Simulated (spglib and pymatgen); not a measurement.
# TlAuO2 in R-3m

Space group R-3m, hexagonal axes (No. 166); a = b = 3.474 Å, c = 18.776 Å, α = β = 90.00°, γ = 120.00°

```json
[
 {"atom": "Tl", "site": "3b", "symmetry": "-3m", "x": "0.0000", "y": "0.0000", "z": "0.5000"},
 {"atom": "Au", "site": "3a", "symmetry": "-3m", "x": "0.0000", "y": "0.0000", "z": "0.0000"},
 {"atom": "O", "site": "6c", "symmetry": "3m", "x": "0.0000", "y": "0.0000", "z": "0.1079"}
]
```

In the conventional cell, repeated periodically, the Tl atom at (0.0000, 0.0000, 0.5000) of the first cell is removed; no atom relaxes.

Which space group has the crystal after this change?

Trigonal, point group -3m (order 12, from 12), Pearson symbol hP11. Geometry alone; nothing is said of energy. Sites in one of the equivalent settings:

Space group P-3m1 (No. 164); a = 3.4742 Å, b = 3.4742 Å, c = 18.7756 Å, α = 90.00°, β = 90.00°, γ = 120.00°

```csv
atom,site,symmetry,x,y,z
Tl,2d,3m.,0.3333,0.6667,0.1667
Au,1a,-3m.,0.0000,0.0000,0.0000
O,2c,3m.,0.0000,0.0000,0.1079
O,2d,3m.,0.6667,0.3333,0.2254
Au,2d,3m.,0.6667,0.3333,0.3333
O,2d,3m.,0.6667,0.3333,0.4412
```

Coordinates from mp-996981 of the Materials Project (computed, not measured). Worked out with spglib and pymatgen to 0.01 Å.
